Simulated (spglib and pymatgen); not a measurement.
Space group Pnma (No. 62); a = 11.772 Å, b = 3.636 Å, c = 10.234 Å, α = β = γ = 90.00°

```
atom  site  symmetry       x       y       z
----  ----  --------  ------  ------  ------
Er      4c       .m.  0.2045  0.2500  0.9188
Fe      4c       .m.  0.0119  0.7500  0.2922
Fe      4c       .m.  0.4899  0.2500  0.4050
Fe      4c       .m.  0.1762  0.2500  0.2197
Fe      4c       .m.  0.2010  0.2500  0.6232
Fe      4c       .m.  0.4332  0.2500  0.0363
P       4c       .m.  0.1129  0.2500  0.4213
P       4c       .m.  0.3715  0.2500  0.2348
P       4c       .m.  0.1042  0.7500  0.1005
```

Primitive lattice vectors (Å):
```
11.7724   0.0000   0.0000
 0.0000   3.6362   0.0000
 0.0000   0.0000  10.2343
```

**Question.** Give the reciprocal lattice vectors (with 2π) and the volume of the Brillouin zone.

**Answer.** rows in 1/Å:
```
0.5337  0.0000  0.0000
0.0000  1.7279  0.0000
0.0000  0.0000  0.6139
```

Zone volume 0.5662 Å⁻³.

**Question.** Reduce the Γ-centred 3×9×4 Monkhorst–Pack mesh by symmetry and time reversal: how many points are left?

**Answer.** 30 of 108.

The structure is the DFT-relaxed one (GGA, GGA+U or r2SCAN) of Materials Project entry mp-1200519. By spglib and pymatgen, symprec 0.01 Å.
